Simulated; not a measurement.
## Te on Pd(111): change of the work function

Wanted: Δφ(θ) for Te/Pd(111), starting from the hcp site.

Main program and level: unnamed code; plane-wave DFT, LDA, built-in PAW.

### Step 1. The structure

The cell holds 4 atoms: 4 Pd. Its edges and angles: a = 2.751 Å, b = 2.751 Å, c = 24.738 Å, α = 90.0°, β = 90.0°, γ = 60.0°. Vacuum lies along c.

### Step 2. The clean slab

The bare slab comes first, as the zero from which every change is counted. The two lowest layers are held at bulk places and the upper ones relax. The dipole correction removes the false field that a one-sided slab makes across the periodic vacuum, so each face gets a flat vacuum level of its own.

input.yaml

```yaml
crystal:
  lattice:
    - [2.7506453788, 0.0, 0.0]
    - [1.3753226894, 2.3821287749, 0.0]
    - [0.0, 0.0, 24.7376776414]
  atoms:
    - { symbol: Pd, position: [0.0, 0.0, 0.3638174986] }
    - { symbol: Pd, position: [0.3333333333, 0.3333333333, 0.4546058329] }
    - { symbol: Pd, position: [0.6666666667, 0.6666666667, 0.5453941671] }
    - { symbol: Pd, position: [0.0, 0.0, 0.6361825014] }
kpoints:
  mp_grid: { grid: [12, 12, 1] }
hamiltonian:
  xc: lda
scf:
  occupations: { method: fermi_dirac, width: 0.1 }
  convergence: { dr2_threshold: 1.0e-08 }
efield:
  axis: 3
  dipole_correction: true
  ramp_position: 0.97
  ramp_width: 0.06
relax:
  f_tol: 0.02
  max_steps: 60
  constraints: [{ sites: [0, 1] }]
output:
  write_potential: true
  write_density: true
  volumetric_format: npy
```

Command:

```sh
$ dft run input.yaml --threads 4 --pin off --max-ram 12288MiB --backend cpu --events-out ev --progress --plain --runs-dir out
```

Numbers of over 12 decimals in the logs are rounded to 6 here.

Log:

```text
Engine: dft, aarch64-unknown-linux-gnu
Pseudopotentials: kind: paw
Pseudopotential: Pd, paw, valence charge 18, recommended cutoff 420 eV (normal), Pd.paw
Functional definition: SPW92
  exchange = slater_x
  correlation = pw_c
Crystal: 4 atoms, lattice volume = 162.091 Å³
Basis set: ecut = 420 eV, 3173 PW (Γ)
Bands: 44, of which v1, the nominal top of the filled ones, is band 36 counted from 1 (35 counted from 0)
Symmetry: 6 space group operations
k-points: 19 of 144 (time reversal used)
Non-local potential: Pd, projectors of the file, l = 0: 2, l = 1: 2, l = 2: 2, l = 3: 1
PAW form: soft (Blöchl's): semilocal exchange-correlation on the pseudo side does not see the compensation charge
PAW frozen core: Pd, regenerated for the run's functional, and the local potential with it (the file was generated under x = pbe(κ = 0.804, μ = 0.219515), c = pbe(β = 0.066725))
PAW one-centre angular grid: Pd, 590 points (default); XC on 64 Gauss nodes
Initial density: superposition of atomic densities (neutral atoms: chi_scale 0, normalization atom), corrected by the library's trained network
Initial wavefunctions: pseudopotential atomic-orbital guess
Functional: x = slater, c = lda
SCF iter   1: F=—  HF=-27376.930488 eV  |F-HF|=—  |Δ(HF+E_count)|=         —  Δρ=1.40e-2  dr2=1.51e0  ethr=1.77e-3  p=0.000 e·Å  D=6.33e-14 V/Å  ΔV_dip=-0.00 eV  dr2_dipole=1.89e-8  V_vac-E_F(+/−)=5.11/5.11 eV  ⟨swp⟩=9.1  Hψ=3927  notcnv=0  defer=5
efield: sawtooth ramp at fractional position 0.9700 (set: `efield.ramp_position`, or a place that a band, a saddle search or an elastic batch's reference lends), width 0.0600; the density the first Hamiltonian is built on has a dipole p = 0.000 e·Å; the dipole correction subtracts the counter field D = 6.33e-14 V/Å, which shifts the + side's vacuum level by -0.00 eV against the − side's; the planar-averaged density in the ramp window peaks in size at 1.0e-5 e/Å³
preconditioner: auto → LDOS  [metal: Δε(μ)=0.010 eV  Ē_g=7.405 eV  σ=0.100 eV  W_gap=0.02  n_scr=18 (ndim 8)  ℏωp=18.4 eV  f_vac=0.591  D(μ)=8.49/eV (n_scr^D=102)  β→1.0]
SCF iter   2: F=—  HF=-27376.904383 eV  |F-HF|=—  |Δ(HF+E_count)|=   2.61e-2  Δρ=1.22e-2  dr2=3.17e-1  ethr=1.77e-3  p=0.000 e·Å  D=2.15e-5 V/Å  ΔV_dip=-0.00 eV  dr2_dipole=2.85e-10  V_vac-E_F(+/−)=5.68/5.68 eV  ⟨swp⟩=2.7  Hψ=1440  notcnv=0  defer=22
SCF iter   3: F=—  HF=-27376.862067 eV  |F-HF|=—  |Δ(HF+E_count)|=   4.23e-2  Δρ=4.11e-3  dr2=1.15e-1  ethr=4.41e-4  p=0.000 e·Å  D=1.28e-5 V/Å  ΔV_dip=-0.00 eV  dr2_dipole=1.19e-8  V_vac-E_F(+/−)=5.58/5.58 eV  ⟨swp⟩=2.0  Hψ=1283  notcnv=0  defer=22
SCF iter   4: F=—  HF=-27376.859095 eV  |F-HF|=—  |Δ(HF+E_count)|=   2.97e-3  Δρ=1.30e-3  dr2=8.48e-3  ethr=1.59e-4  p=-0.000 e·Å  D=-3.97e-6 V/Å  ΔV_dip=0.00 eV  dr2_dipole=1.87e-8  V_vac-E_F(+/−)=5.65/5.65 eV  ⟨swp⟩=1.5  Hψ=847  notcnv=0  defer=22
SCF iter   5: F=—  HF=-27376.858355 eV  |F-HF|=—  |Δ(HF+E_count)|=   7.40e-4  Δρ=6.24e-4  dr2=6.38e-4  ethr=1.18e-5  p=0.000 e·Å  D=1.92e-7 V/Å  ΔV_dip=-0.00 eV  dr2_dipole=3.92e-9  V_vac-E_F(+/−)=5.68/5.68 eV  ⟨swp⟩=1.8  Hψ=1124  notcnv=0  defer=22
SCF iter   6: F=—  HF=-27376.858591 eV  |F-HF|=—  |Δ(HF+E_count)|=   2.36e-4  Δρ=2.29e-4  dr2=1.09e-4  ethr=8.86e-7  p=0.000 e·Å  D=1.63e-6 V/Å  ΔV_dip=-0.00 eV  dr2_dipole=1.27e-10  V_vac-E_F(+/−)=5.67/5.67 eV  ⟨swp⟩=2.0  Hψ=1268  notcnv=0  defer=22
SCF iter   7: F=—  HF=-27376.858569 eV  |F-HF|=—  |Δ(HF+E_count)|=   2.15e-5  Δρ=3.63e-5  dr2=4.00e-6  ethr=1.51e-7  p=0.000 e·Å  D=2.38e-7 V/Å  ΔV_dip=-0.00 eV  dr2_dipole=5.31e-14  V_vac-E_F(+/−)=5.67/5.67 eV  ⟨swp⟩=2.7  Hψ=1609  notcnv=0  defer=22
SCF iter   8: F=—  HF=-27376.858570 eV  |F-HF|=—  |Δ(HF+E_count)|=   1.29e-6  Δρ=3.02e-5  dr2=2.15e-6  ethr=5.56e-9  p=-0.000 e·Å  D=-1.30e-8 V/Å  ΔV_dip=0.00 eV  dr2_dipole=3.31e-12  V_vac-E_F(+/−)=5.66/5.66 eV  ⟨swp⟩=2.6  Hψ=1487  notcnv=0  defer=22
SCF iter   9: F=—  HF=-27376.858571 eV  |F-HF|=—  |Δ(HF+E_count)|=   1.54e-7  Δρ=5.57e-6  dr2=5.47e-8  ethr=2.98e-9  p=0.000 e·Å  D=9.38e-8 V/Å  ΔV_dip=-0.00 eV  dr2_dipole=3.04e-13  V_vac-E_F(+/−)=5.66/5.66 eV  ⟨swp⟩=2.0  Hψ=1207  notcnv=0  defer=22
SCF iter  10: F=-27376.858571 eV  HF=-27376.858571 eV  |F-HF|=1.40e-9  |Δ(HF+E_count)|=   8.93e-8  Δρ=1.69e-6  dr2=7.87e-9  ethr=1.39e-11  p=0.000 e·Å  D=4.91e-8 V/Å  ΔV_dip=-0.00 eV  dr2_dipole=4.99e-13  V_vac-E_F(+/−)=5.66/5.66 eV  ⟨swp⟩=10.5  Hψ=5994  notcnv=0
SCF 1 converged in 10 iterations: F = -27376.858571 eV  dr2 = 7.87e-9
  greatest PAW one-centre occupation: 0.998 electrons in one spin orbital (limit 2), on the Pd atom at site 0 (counted from 0), in its partial waves of l = 0
relax step   1: F+E_penalty+E_count = -27376.85857066 eV  Δ(F+E_penalty+E_count) = +0.000e0 eV  max|allowed force component| = 3.277e-1 eV/Å  Δτ_max = 0.0000 Å  (10 SCF iters, accepted)
Initial density: handed on by an earlier stage of this run
Initial wavefunctions: those handed on with the density
SCF iter   1: F=—  HF=-27376.991338 eV  |F-HF|=—  |Δ(HF+E_count)|=         —  Δρ=1.93e-2  dr2=2.33e0  ethr=3.10e-3  p=-0.000 e·Å  D=-2.18e-8 V/Å  ΔV_dip=0.00 eV  dr2_dipole=6.14e-1  V_vac-E_F(+/−)=5.57/5.57 eV  ⟨swp⟩=5.3  Hψ=2483  notcnv=0  defer=9
efield: sawtooth ramp at fractional position 0.9700 (set: `efield.ramp_position`, or a place that a band, a saddle search or an elastic batch's reference lends), width 0.0600; the density the first Hamiltonian is built on has a dipole p = -0.000 e·Å; the dipole correction subtracts the counter field D = -2.18e-8 V/Å, which shifts the + side's vacuum level by +0.00 eV against the − side's; the planar-averaged density in the ramp window peaks in size at 6.0e-6 e/Å³
preconditioner: auto → LDOS  [metal: Δε(μ)=0.019 eV  Ē_g=7.630 eV  σ=0.100 eV  W_gap=0.05  n_scr=18 (ndim 8)  ℏωp=18.4 eV  f_vac=0.597  D(μ)=8.39/eV (n_scr^D=102)  β→1.0]
SCF iter   2: F=—  HF=-27376.988130 eV  |F-HF|=—  |Δ(HF+E_count)|=   3.21e-3  Δρ=1.22e-2  dr2=6.26e-1  ethr=3.10e-3  p=-0.012 e·Å  D=-1.32e-2 V/Å  ΔV_dip=0.33 eV  dr2_dipole=1.15e-1  V_vac-E_F(+/−)=5.97/5.65 eV  ⟨swp⟩=2.2  Hψ=1401  notcnv=0  defer=21
SCF iter   3: F=—  HF=-27376.885995 eV  |F-HF|=—  |Δ(HF+E_count)|=   1.02e-1  Δρ=3.74e-3  dr2=9.05e-2  ethr=8.69e-4  p=0.003 e·Å  D=3.02e-3 V/Å  ΔV_dip=-0.07 eV  dr2_dipole=1.79e-2  V_vac-E_F(+/−)=5.56/5.63 eV  ⟨swp⟩=2.9  Hψ=1330  notcnv=0  defer=21
SCF iter   4: F=—  HF=-27376.879111 eV  |F-HF|=—  |Δ(HF+E_count)|=   6.88e-3  Δρ=1.73e-3  dr2=1.01e-2  ethr=1.26e-4  p=0.002 e·Å  D=2.00e-3 V/Å  ΔV_dip=-0.05 eV  dr2_dipole=1.69e-3  V_vac-E_F(+/−)=5.59/5.64 eV  ⟨swp⟩=1.9  Hψ=1254  notcnv=0  defer=21
[...]
SCF iter  13: F=-27376.878329 eV  HF=-27376.878329 eV  |F-HF|=3.91e-9  |Δ(HF+E_count)|=  4.66e-10  Δρ=1.16e-6  dr2=5.27e-9  ethr=1.39e-11  p=0.001 e·Å  D=1.21e-3 V/Å  ΔV_dip=-0.03 eV  dr2_dipole=1.41e-10  V_vac-E_F(+/−)=5.61/5.64 eV  ⟨swp⟩=7.9  Hψ=5719  notcnv=0
SCF 2 converged in 13 iterations: F = -27376.878329 eV  dr2 = 5.27e-9
  greatest PAW one-centre occupation: 0.998 electrons in one spin orbital (limit 2), on the Pd atom at site 3 (counted from 0), in its partial waves of l = 0
relax step   2: F+E_penalty+E_count = -27376.87832937 eV  Δ(F+E_penalty+E_count) = -1.976e-2 eV  max|allowed force component| = 1.948e-1 eV/Å  Δτ_max = 0.1936 Å  (13 SCF iters, accepted)
SCF iter   1: F=—  HF=-27376.891675 eV  |F-HF|=—  |Δ(HF+E_count)|=         —  Δρ=4.55e-3  dr2=4.25e-2  ethr=2.72e-3  p=0.001 e·Å  D=1.21e-3 V/Å  ΔV_dip=-0.03 eV  dr2_dipole=3.11e-3  V_vac-E_F(+/−)=5.63/5.66 eV  ⟨swp⟩=3.8  Hψ=1773  notcnv=0  defer=21
efield: sawtooth ramp at fractional position 0.9700 (set: `efield.ramp_position`, or a place that a band, a saddle search or an elastic batch's reference lends), width 0.0600; the density the first Hamiltonian is built on has a dipole p = 0.001 e·Å; the dipole correction subtracts the counter field D = 1.21e-3 V/Å, which shifts the + side's vacuum level by -0.03 eV against the − side's; the planar-averaged density in the ramp window peaks in size at 4.3e-6 e/Å³
preconditioner: auto → LDOS  [metal: Δε(μ)=0.016 eV  Ē_g=7.661 eV  σ=0.100 eV  W_gap=0.04  n_scr=18 (ndim 8)  ℏωp=18.4 eV  f_vac=0.596  D(μ)=8.63/eV (n_scr^D=102)  β→1.0]
SCF iter   2: F=—  HF=-27376.892363 eV  |F-HF|=—  |Δ(HF+E_count)|=   6.87e-4  Δρ=3.23e-3  dr2=4.92e-2  ethr=5.91e-5  p=0.006 e·Å  D=6.73e-3 V/Å  ΔV_dip=-0.17 eV  dr2_dipole=1.12e-2  V_vac-E_F(+/−)=5.49/5.66 eV  ⟨swp⟩=2.9  Hψ=1767  notcnv=0  defer=21
SCF iter   3: F=—  HF=-27376.884517 eV  |F-HF|=—  |Δ(HF+E_count)|=   7.85e-3  Δρ=9.28e-4  dr2=4.14e-3  ethr=5.91e-5  p=0.001 e·Å  D=9.66e-4 V/Å  ΔV_dip=-0.02 eV  dr2_dipole=7.13e-4  V_vac-E_F(+/−)=5.63/5.65 eV  ⟨swp⟩=2.0  Hψ=1325  notcnv=0  defer=21
SCF iter   4: F=—  HF=-27376.884423 eV  |F-HF|=—  |Δ(HF+E_count)|=   9.47e-5  Δρ=7.26e-4  dr2=1.32e-3  ethr=5.75e-6  p=0.001 e·Å  D=1.19e-3 V/Å  ΔV_dip=-0.03 eV  dr2_dipole=8.49e-7  V_vac-E_F(+/−)=5.62/5.65 eV  ⟨swp⟩=3.2  Hψ=1680  notcnv=0  defer=21
SCF iter   5: F=—  HF=-27376.884123 eV  |F-HF|=—  |Δ(HF+E_count)|=   3.00e-4  Δρ=2.58e-4  dr2=1.61e-4  ethr=1.84e-6  p=0.001 e·Å  D=1.08e-3 V/Å  ΔV_dip=-0.03 eV  dr2_dipole=2.10e-6  V_vac-E_F(+/−)=5.62/5.65 eV  ⟨swp⟩=2.0  Hψ=1158  notcnv=0  defer=21
SCF iter   6: F=—  HF=-27376.884106 eV  |F-HF|=—  |Δ(HF+E_count)|=   1.69e-5  Δρ=7.45e-5  dr2=1.84e-5  ethr=2.23e-7  p=0.001 e·Å  D=8.99e-4 V/Å  ΔV_dip=-0.02 eV  dr2_dipole=2.25e-7  V_vac-E_F(+/−)=5.63/5.65 eV  ⟨swp⟩=2.2  Hψ=1230  notcnv=0  defer=21
SCF iter   7: F=—  HF=-27376.884095 eV  |F-HF|=—  |Δ(HF+E_count)|=   1.08e-5  Δρ=2.57e-5  dr2=2.49e-6  ethr=2.55e-8  p=0.001 e·Å  D=8.39e-4 V/Å  ΔV_dip=-0.02 eV  dr2_dipole=1.15e-7  V_vac-E_F(+/−)=5.63/5.65 eV  ⟨swp⟩=2.4  Hψ=1402  notcnv=0  defer=21
SCF iter   8: F=—  HF=-27376.884099 eV  |F-HF|=—  |Δ(HF+E_count)|=   3.68e-6  Δρ=1.34e-5  dr2=9.30e-7  ethr=3.46e-9  p=0.001 e·Å  D=8.34e-4 V/Å  ΔV_dip=-0.02 eV  dr2_dipole=3.38e-8  V_vac-E_F(+/−)=5.63/5.65 eV  ⟨swp⟩=2.3  Hψ=1299  notcnv=0  defer=21
SCF iter   9: F=—  HF=-27376.884099 eV  |F-HF|=—  |Δ(HF+E_count)|=   5.17e-8  Δρ=6.82e-6  dr2=1.34e-7  ethr=1.29e-9  p=0.001 e·Å  D=8.25e-4 V/Å  ΔV_dip=-0.02 eV  dr2_dipole=1.89e-9  V_vac-E_F(+/−)=5.63/5.65 eV  ⟨swp⟩=2.2  Hψ=1149  notcnv=0  defer=21
SCF iter  10: F=—  HF=-27376.884099 eV  |F-HF|=—  |Δ(HF+E_count)|=   7.97e-8  Δρ=3.10e-6  dr2=3.01e-8  ethr=1.86e-10  p=0.001 e·Å  D=8.27e-4 V/Å  ΔV_dip=-0.02 eV  dr2_dipole=2.62e-9  V_vac-E_F(+/−)=5.63/5.65 eV  ⟨swp⟩=2.3  Hψ=1220  notcnv=0  defer=21
SCF iter  11: F=—  HF=-27376.884099 eV  |F-HF|=—  |Δ(HF+E_count)|=   1.08e-8  Δρ=1.26e-6  dr2=1.01e-8  ethr=1.39e-11  p=0.001 e·Å  D=8.28e-4 V/Å  ΔV_dip=-0.02 eV  dr2_dipole=1.18e-9  V_vac-E_F(+/−)=5.63/5.65 eV  ⟨swp⟩=9.3  Hψ=5565  notcnv=0
SCF iter  12: F=-27376.884099 eV  HF=-27376.884099 eV  |F-HF|=6.44e-10  |Δ(HF+E_count)|=   1.17e-9  Δρ=4.19e-7  dr2=7.85e-10  ethr=1.39e-11  p=0.001 e·Å  D=8.28e-4 V/Å  ΔV_dip=-0.02 eV  dr2_dipole=9.85e-11  V_vac-E_F(+/−)=5.63/5.65 eV  ⟨swp⟩=8.7  Hψ=5060  notcnv=0
SCF 3 converged in 12 iterations: F = -27376.884099 eV  dr2 = 7.85e-10
relax step   3: F+E_penalty+E_count = -27376.88409863 eV  Δ(F+E_penalty+E_count) = -5.769e-3 eV  max|allowed force component| = 8.926e-3 eV/Å  Δτ_max = 0.0572 Å  (12 SCF iters, accepted)
NSCF: frozen V_eff on 19 k-points
the band table was solved once a step of the walk had ended and its energy, with any forces and stress, was formed, with the checks that follow a solve (4394 applications of the Hamiltonian). They found nothing against the state; the energy, forces and stress were not computed again (output.eigenvalues in the input reference)
WARN: The output density's exchange-correlation potential varies sharply where the density is thin. Do not read a vacuum level from v_tot or v_xc, or from such a field of the output density. On a cell that repeats whose density bears no net charge and no dipole along the vacuum's axis use v_es (v_loc + v_h of the components); under efield.dipole_correction with no amplitude use v_es + v_field, which holds any externa [...]
SCF converged after 12 iterations
Free energy (F): -27376.884099 eV
Harris-Foulkes:  -27376.884099 eV  (|F-HF|=6.44e-10)
Internal energy: -27376.611384 eV  (E = F + TS)
E sigma→0 (E₀):  -27376.747741 eV
Entropy (-TS):   -0.272715 eV (-68.179 meV/atom)
Fermi energy:    3.515176 eV
Dipole field:    D = 0.000843 V/Å  (p = 0.000755 e·Å, saw-weighted, corrected)
Work function:   Φ+ = 5.6283 eV   Φ− = 5.6491 eV
Levels:          The Fermi level and band energies are counted from a zero that moves with the ramp; work functions are not
--- Per-component energies (eV) ---
  E_band       = -1707.582933
  E_kinetic    = 2052.823209
  E_local      = -132617.930682  (includes V_loc(G=0)·N_el)
  E_nonlocal   = 892.526527
  E_hartree    = 65067.831810
  E_xc         = -668.568651
  E_vxc        = -842.511767  (∫ρ·V_xc dr)
  E_paw        = -14491.528576  (= ΣΔE_a)
  E_vpaw       = -1328.160574  (= ΣTr[D̂ρ^β])
  E_aug_tail   = 0.000838  (compensation charges beyond the density's cutoff)
  E_efield     = 0.000000  (sawtooth field / dipole correction)
  E_vefield    = 0.003237  (∫n·V_field dr)
  E_ewald      = 52385.511206
  E_core_change = 2.722935  (= ΣΔE_core)
  E_smearing   = -0.272715  (= −TS)
  E_closure    = -0.000000  (closes the sum)
  Σ components = -27376.884099   (vs F -27376.884099, Δ=0.00e0)
--- Forces (eV/Å), atoms counted from 1 ---
  atom   1  Pd     0.00000000    -0.00000000     0.32226414
  atom   2  Pd    -0.00000000    -0.00000000    -0.33274687
  atom   3  Pd    -0.00000000     0.00000000     0.00145405
  atom   4  Pd     0.00000000     0.00000000     0.00892583
  max |Σ_I F_I| component: 1.03e-4 eV/Å
--- Band table (eV; the first three rows and the last of 19) ---
  k-point 0: bands = [... 32 lower, 2.2293, 2.4801, 2.4801, 3.0537, 3.0537, 3.4590, 3.4590, 3.9037, ... 4 higher]
  k-point 1: bands = [... 32 lower, 2.1579, 2.5145, 2.5408, 2.7147, 3.0509, 3.1697, 3.4697, 4.5230, ... 4 higher]
  k-point 2: bands = [... 32 lower, 2.0790, 2.1243, 2.4739, 2.5396, 3.0440, 3.4961, 3.6644, 5.5191, ... 4 higher]
  k-point 18: bands = [... 32 lower, 2.9455, 3.2445, 3.2731, 3.2837, 9.6528, 9.8544, 9.8625, 10.6483, ... 4 higher]
--- Relaxed structure (3 steps of the walk, 3 accepted, 0 SCFs on fresh bases) ---
  F+E_penalty+E_count = -27376.88409863 eV   max|allowed force component| = 8.926e-3 eV/Å
  atoms:
    - { symbol: Pd, position: [0.0, 0.0, 0.3638174986] }
    - { symbol: Pd, position: [0.333333, 0.333333, 0.454606] }
    - { symbol: Pd, position: [0.666667, 0.666667, 0.542289] }
    - { symbol: Pd, position: [0, 0, 0.630666] }
```

The job ended after 13 s (4 threads of Arm Neoverse V1, shared host; peak memory 0.47 GiB; 51 s of CPU time).

The steps of the relaxation:

| step | energy less that of the first step (eV) | largest force component (eV/Å) |
| --- | --- | --- |
| 1 | 0.0000 | 0.3277 |
| 2 | -0.0198 | 0.1948 |
| 3 | -0.0255 | 0.0089 |

The run keeps the 6 symmetry operations that it works with, so distortions that break them were not tested.

The atoms that moved most (Å):

| atom | dx | dy | dz | length |
| --- | --- | --- | --- | --- |
| Pd4 | 0.000 | 0.000 | -0.136 | 0.136 |
| Pd3 | 0.000 | 0.000 | -0.077 | 0.077 |

Final coordinates:

```xyz
4
Lattice="2.7506 0.0000 0.0000 1.3753 2.3821 0.0000 0.0000 0.0000 24.7377" Properties=species:S:1:pos:R:3
Pd    0.0000    0.0000    9.0000
Pd    1.3753    0.7940   11.2459
Pd    2.7506    1.5881   13.4150
Pd    0.0000    0.0000   15.6012
```

Numbers from this step:

| Quantity | Value |
| --- | --- |
| energy at zero smearing | -27376.7477 eV |
| work function, upper face | 5.628 eV |
| work function, lower face | 5.649 eV |
| dipole along the normal | 7.55e-4 e·Å |
| step between the vacuum levels | -0.02085 eV |

Running mean over 2.246 Å of the planar mean; the ramp of the sawtooth is left out. Electron's electrostatic potential energy less the Fermi level against z:

| z (Å) | electron's electrostatic potential energy less the Fermi level (eV) |
| --- | --- |
| 3.5 | 5.65 |
| 4.0 | 5.65 |
| 4.5 | 5.65 |
| 5.0 | 5.65 |
| 5.5 | 5.64 |
| 6.0 | 5.60 |
| 6.5 | 5.44 |
| 7.0 | 4.80 |
| 7.5 | 2.14 |
| 8.0 | -2.82 |
| 8.5 | -6.81 |
| 9.0 | -8.05 |
| 9.5 | -8.24 |
| 10.0 | -8.30 |
| 10.5 | -8.35 |
| 11.0 | -8.46 |
| 11.5 | -8.69 |
| 12.0 | -9.14 |
| 12.5 | -9.25 |
| 13.0 | -8.85 |
| 13.5 | -8.61 |
| 14.0 | -8.79 |
| 14.5 | -8.97 |
| 15.0 | -8.70 |
| 15.5 | -8.25 |
| 16.0 | -7.30 |
| 16.5 | -3.88 |
| 17.0 | 1.23 |
| 17.5 | 4.46 |
| 18.0 | 5.36 |
| 18.5 | 5.56 |
| 19.0 | 5.61 |
| 19.5 | 5.62 |
| 20.0 | 5.63 |
| 20.5 | 5.63 |
| 21.0 | 5.63 |
| 21.5 | 5.63 |

The relaxation took 3 steps and lowered the energy by 0.026 eV; the largest force on the free atoms ends at 0.0089 eV/Å.

The work function of the upper face is 5.63 eV.

(Continued in part 2 of 5.)

[Logs are printed without paths, hosts, clocks, repeated set-up lines and the standing remarks that a program may print on its own settings, such as how far it seeks lower states.]

[Hosts, paths, dates, database ids (printed as entryN), source tags and the programs' standing remarks are cut or masked in the printed files.]

[Maps of the electrostatic potential energy from the program leave out the sawtooth potential of an applied field or a dipole correction, so their vacuum need not be flat; planar profiles and work functions include it.]
